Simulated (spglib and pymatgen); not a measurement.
Simulated powder pattern, Cu Kα1, λ = 1.54056 Å (kinematic, ideal powder, no thermal factors, no anomalous dispersion; the 14 strongest lines at most, above 1 %, up to 2θ = 90°):

| 2θ (°) | I/Imax (%) |
|---|---|
| 28.29 | 7.6 |
| 34.05 | 100 |
| 35.09 | 62 |
| 36.62 | 54 |
| 39.98 | 32 |
| 43.55 | 22 |
| 48.51 | 9.8 |
| 51.25 | 16 |
| 55.32 | 16 |
| 59.56 | 7.4 |
| 60.59 | 11 |
| 63.63 | 22 |
| 65.60 | 28 |
| 66.90 | 13 |

Q: Pick the candidate that matches the pattern.
(A) Tm3(In2Co)2, P-6 (No. 174), a = b = 7.8060 Å, c = 3.5623 Å, α = β = 90.00°, γ = 120.00°
(B) TmInCu4, F-43m (No. 216), a = b = c = 7.1242 Å, α = β = γ = 90.00°
(C) TmIn5Co, P4/mmm (No. 123), a = b = 4.5296 Å, c = 7.4010 Å, α = β = γ = 90.00°
(D) Tm2InNi2, Cmmm (No. 65), a = 3.8457 Å, b = 14.0575 Å, c = 3.5773 Å, α = β = γ = 90.00°

A: A, Tm3(In2Co)2, P-6 (No. 174), a = b = 7.8060 Å, c = 3.5623 Å, α = β = 90.00°, γ = 120.00°

Other candidates: Tm2InNi2, DFT-relaxed, Materials Project mp-1068283; TmInCu4, DFT-relaxed, Materials Project mp-1024957; TmIn5Co, DFT-relaxed, Materials Project mp-19911.

Structure: Materials Project mp-1206804, relaxed with DFT. By spglib and pymatgen, symprec 0.01 Å.
